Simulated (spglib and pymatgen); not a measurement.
Space group Immm (No. 71); a = 4.0799 Å, b = 5.2901 Å, c = 8.1729 Å, α = 90.00°, β = 90.00°, γ = 90.00°

```json
[
 {"atom": "Er", "site": "4i", "symmetry": "mm2", "x": "0.0000", "y": "0.0000", "z": "0.2942"},
 {"atom": "Ga", "site": "2b", "symmetry": "mmm", "x": "0.5000", "y": "0.0000", "z": "0.0000"},
 {"atom": "Co", "site": "4g", "symmetry": "m2m", "x": "0.0000", "y": "0.2853", "z": "0.0000"}
]
```

Q: List the spots of the zero-order Laue zone for the beam along [111].

A: one of each Friedel pair, out to 0.84 1/Å (kinematic intensities, thin crystal, no double diffraction; above 0.5 % of the strongest):

```
hkl      g (1/Å)  d (Å)  I (%)
-------  -------  -----  -----
0 1 -1     0.225  4.441    1.7
1 -1 0     0.310  3.231     32
1 1 -2     0.395  2.534    100
0 2 -2     0.450  2.220     59
1 -2 1     0.467  2.142     54
2 -1 -1    0.539  1.854    0.6
2 -2 0     0.619  1.615     20
2 1 -3     0.641  1.560     24
1 -3 2     0.664  1.505     18
0 3 -3     0.676  1.480     47
2 -3 1     0.760  1.317    2.1
1 3 -4     0.788  1.269    4.9
2 2 -4     0.789  1.267    1.2
3 -1 -2    0.798  1.254     29
3 0 -3     0.822  1.217     18
3 -2 -1    0.836  1.196     18
```

Coordinates from mp-1207017 of the Materials Project (computed, not measured). (spglib and pymatgen; tolerance 0.01 Å.)
